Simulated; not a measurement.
Breaking a bond: SMILES CCl (CH₃Cl). The C1–H5 bond (C1 also carries Cl, H, H; H5 carries nothing else) is pulled apart rigidly from the PBE0/def2-TZVP optimised geometry.

Level of theory: the program with FIC MRCISD+Q on CASSCF(2,2)/cc-pVTZ, frozen core.

**Question.** Relative to R = 1.09 Å, what are the energies at R = 0.91, 1.24, 1.61, 1.78 Å?

**Answer.** 72.8 kJ/mol at 0.91 Å, 29.4 kJ/mol at 1.24 Å, 187.0 kJ/mol at 1.61 Å, 256.5 kJ/mol at 1.78 Å.
